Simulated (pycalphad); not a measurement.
Computed with pycalphad from the COST 507 light-alloy database (1999), at 1 atm. No gas phase is included, though pure Mg would boil below 1327 °C. These are 1990s assessments: newer ones move some temperatures and phases. Diffusion is slow at the low end, where real alloys seldom reach equilibrium.

Al-52.1Mg (at.%): equilibrium cooling sequence

| T (°C) | phases above | phases below |
|---|---|---|
| 463.1 | LIQUID | ALMG_GAMMA + LIQUID |
| 462.0 | ALMG_GAMMA + LIQUID | ALMG_GAMMA |
| 323 ± 4 | ALMG_GAMMA | ALMG_EPS + ALMG_GAMMA |
| 250.0 | ALMG_EPS + ALMG_GAMMA | ALMG_BETA + ALMG_GAMMA |

Changes were sought between steps of 25 K, so a narrower field can be missed.

Database names, with the compositions (at.%) that they take in these runs: ALMG_GAMMA: Mg 52-57 Al 43-48; ALMG_EPS: Al 57 Mg 43; ALMG_BETA: Al 61 Mg 39.
